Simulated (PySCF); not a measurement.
Gas-phase reaction: BF2OH + OH = B + 2 HF + O2

Energies from PySCF, thermal terms from the rigid-rotor harmonic-oscillator model, ideal gas at 1 bar. † marks an energy on the PBE0/def2-TZVP geometry and frequencies; other levels use their own. 6-31G* has spherical d functions here. Open shells (unrestricted): OH (multiplicity 2, electronic degeneracy 4), B (multiplicity 2, electronic degeneracy 6), O2 (multiplicity 3); the rest are closed-shell singlets. Spin-orbit splitting is ignored; it lowers the true energy and changes the entropy of OH, B. B3LYP is the form with VWN-RPA correlation. BF2OH: computed as isolated molecules; such fragments, hydroxides, amides, oligomers or adducts are transient or little studied in the gas. The harmonic model lacks anharmonicity and excited electronic states, which grow with temperature; levels with a mode under 35 cm⁻¹ are left out. Internal rotation in BF2OH is treated as a harmonic vibration of one conformer, which makes the entropy rough.

ΔH° and ΔS° at 298 K: B3LYP/def2-TZVP† 1075 kJ, 249 J/K; HF/6-31G* 1111 kJ, 250 J/K; HF/def2-TZVP† 1065 kJ, 249 J/K.

Problem. With the heat capacities included, give log10 K (1 bar) at 800, 1000, 1400, 1800, 2500 K from B3LYP/def2-TZVP†, HF/6-31G*, HF/def2-TZVP†.

Solution. 
```
T (K)  B3LYP/def2-TZVP†  HF/6-31G*  HF/def2-TZVP†
-----  ----------------  ---------  -------------
800               -57.0      -59.2          -56.3
1000              -42.9      -44.7          -42.4
1400              -26.9      -28.1          -26.5
1800              -18.0      -18.9          -17.7
2500               -9.3       -9.9           -9.1
```
